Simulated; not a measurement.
Molecule: C$_{2}$H$_{2}$Cl$_{2}$, net charge 0, singlet state. 
Structure (B3LYP-D3(BJ)/def2-TZVP minimum search):
SMILES: C=C(Cl)Cl
```xyz
6

C     -1.7321    -0.0381     0.2072
C     -0.4194    -0.0092     0.0502
Cl     0.5580    -1.4386     0.0439
Cl     0.4690     1.4611    -0.1668
H     -2.3035     0.8781     0.2047
H     -2.2465    -0.9781     0.3396
```
Charge 0, spin multiplicity 1.

Basis-set convergence of Hartree-Fock and CCSD correlation energies (hartree) with the program. Cores are frozen in the correlated levels unless marked. Spin-orbit coupling is left out. Non-relativistic.

The Hartree-Fock reference is unstable (checked in the largest basis), which strains HF and MP2. 

```tsv
basis	functions	E(HF)	E(corr, CCSD)
aug-cc-pV(D+d)Z	128	-995.88786	-0.61721
aug-cc-pV(T+d)Z	248	…	…
```

**Question.** What belongs in the gaps?

**Answer.** 
- aug-cc-pV(T+d)Z, E(HF): -995.93399
- aug-cc-pV(T+d)Z, E(corr, CCSD): -0.75404
